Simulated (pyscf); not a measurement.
H₂N–SiH(NH₂)–SH + HI → H₂N–SiH(NH₂)–I + H₂S (four-centre exchange; singlet surface; S–Si, H–I broken, I–Si, H–S formed). Single points on ωB97X-D3(BJ)/def2-SVP structures (PySCF, gas phase). Energies in kcal/mol from the separated reactants.

```tsv
level	barrier	reaction energy
ωB97X-D3(BJ)/def2-TZVP	?	?
PBE/def2-TZVP	10.0	-6.3
B3LYP-D3(BJ)/def2-TZVP	10.6	-6.8
PBE0-D3(BJ)/def2-TZVP	?	-7.0
M06-2X/def2-TZVP	11.2	-7.9
ωB97M-D3(BJ)/def2-TZVP	13.2	-6.2
```

Q: What belongs in the gaps?

A: 
- ωB97X-D3(BJ)/def2-TZVP, barrier: 9.8
- ωB97X-D3(BJ)/def2-TZVP, reaction energy: -8.6
- PBE0-D3(BJ)/def2-TZVP, barrier: 8.7

The functionals in the table span 4.5 kcal/mol in this barrier, from PBE0-D3(BJ) to ωB97M-D3(BJ)/def2-TZVP. On the reactant side the descent ends in a complex, 4.1 kcal/mol under the separated species and 13.9 kcal/mol under the saddle at ωB97X-D3(BJ)/def2-TZVP. One saddle was located; it need not be the lowest between these sides. Elements past Kr carry the def2 core potentials, without spin-orbit coupling.
